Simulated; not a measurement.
A geometry optimisation was started from the structure below. C3Ti3, start arrangement: chair, atoms in the order Ti-C-Ti-C-Ti-C.

```xyz
6

Ti     2.2678     0.0000     0.4101
C      1.1339     1.9640    -0.4101
Ti    -1.1339     1.9640     0.4101
C     -2.2678     0.0000    -0.4101
Ti    -1.1339    -1.9640     0.4101
C      1.1339    -1.9640    -0.4101
```
Charge 0, spin multiplicity 1.

Problem. Describe the outcome of relaxing it with PBE0-D3(BJ)/def2-TZVP, restricted.

Solution. After 9 energy evaluations the energy has fallen by 290.9 kcal/mol and the atoms rearrange to a network that is three-dimensional, 9 bonds (3 C with 2 neighbours, 3 Ti with 4 neighbours). Against the start: Newly counted as bonds: Ti1–Ti3 (3.93 → 3.09 Å), Ti1–Ti5 (3.93 → 3.09 Å), Ti3–Ti5 (3.93 → 3.09 Å). The end point (C3v): minimum.

Final geometry:
Bonds (Å): Ti1–C2 1.832, Ti1–Ti3 3.092, Ti1–Ti5 3.092, Ti1–C6 1.832, C2–Ti3 1.832, Ti3–C4 1.832, Ti3–Ti5 3.092, C4–Ti5 1.832, Ti5–C6 1.832; angles (°): C2–Ti1–Ti3 32.4, C2–Ti1–Ti5 91.4, C2–Ti1–C6 120.5, Ti3–Ti1–Ti5 60.0, Ti3–Ti1–C6 91.4, Ti5–Ti1–C6 32.4, Ti1–C2–Ti3 115.2, Ti1–Ti3–C2 32.4, Ti1–Ti3–C4 91.4, Ti1–Ti3–Ti5 60.0, C2–Ti3–C4 120.5, C2–Ti3–Ti5 91.4, C4–Ti3–Ti5 32.4, Ti3–C4–Ti5 115.2, Ti1–Ti5–Ti3 60.0, Ti1–Ti5–C4 91.4, Ti1–Ti5–C6 32.4, Ti3–Ti5–C4 32.4, Ti3–Ti5–C6 91.4, C4–Ti5–C6 120.5, Ti1–C6–Ti5 115.2.

Another start of this set ends 46.5 kcal/mol lower at this level (three-dimensional, 12 bonds (2 C with 3 neighbours, 1 C with 5 neighbours, 2 Ti with 4 neighbours, 1 Ti with 5 neighbours); Cs). The multiplicity was held at 1; other spin states were not compared, and one may lie lower. Bonds are judged by distance (1.2 times the sum of covalent radii, 1.32 for bridging hydrogen, 1.5 where pieces are held stiffly; atoms across a flat four-ring of two O, N, S or halogen bridges, and doubly bridged s-block atoms, are not joined).
